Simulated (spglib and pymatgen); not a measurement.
KAsH2O4: one structure

An unreduced description of a crystal follows.

```cif
data_H4As2K2O8
_chemical_formula_sum 'As2 H4 K2 O8'
_space_group_name_H-M_alt 'P 1'
_space_group_IT_number 1
_cell_length_a 7.79641
_cell_length_b 12.90996
_cell_length_c 11.10031
_cell_angle_alpha 149.297
_cell_angle_beta 44.611
_cell_angle_gamma 108.315
loop_
_space_group_symop_operation_xyz
  'x, y, z'
loop_
_atom_site_label
_atom_site_type_symbol
_atom_site_fract_x
_atom_site_fract_y
_atom_site_fract_z
_atom_site_occupancy
As1 As 0.87278 0.74024 0.64251 1
As2 As 0.87278 0.24024 0.89251 1
H1 H 0.65668 0.51802 0.46388 1
H2 H 0.53332 0.51802 0.15448 1
H3 H 0.65668 0.01802 0.84280 1
H4 H 0.53332 0.01802 0.27556 1
K1 K 0.82936 0.28366 0.45764 1
K2 K 0.82936 0.78366 0.20764 1
O1 O 0.64978 0.53730 0.18136 1
O2 O 0.37190 0.99368 0.43252 1
O3 O 0.86678 0.49368 0.43508 1
O4 O 0.50166 0.03730 0.00542 1
O5 O 0.86678 0.99368 0.61282 1
O6 O 0.50166 0.53730 0.49484 1
O7 O 0.37190 0.49368 0.11026 1
O8 O 0.64978 0.03730 0.17078 1
```

### Question
What is the symmetry of this crystal? Give space group, standard cell and sites.

### Answer
Orthorhombic, point group mm2, Pearson symbol oF64; the primitive cell holds 16 atoms. Sites, in one of the equivalent choices of origin:

Space group Fdd2 (No. 43); a = 10.951 Å, b = 11.100 Å, c = 7.340 Å, α = β = γ = 90.00°

```json
[
 {"atom": "K", "site": "8a", "symmetry": "..2", "x": "0.0000", "y": "0.0000", "z": "0.7453"},
 {"atom": "H", "site": "16b", "symmetry": "1", "x": "0.2192", "y": "0.0645", "z": "0.3781"},
 {"atom": "As", "site": "8a", "symmetry": "..2", "x": "0.0000", "y": "0.0000", "z": "0.2670"},
 {"atom": "O", "site": "16b", "symmetry": "1", "x": "0.0370", "y": "0.1197", "z": "0.1185"},
 {"atom": "O", "site": "16b", "symmetry": "1", "x": "0.1237", "y": "0.2139", "z": "0.6403"}
]
```

Coordinates from mp-1223579 of the Materials Project (computed, not measured). By spglib and pymatgen, symprec 0.01 Å.
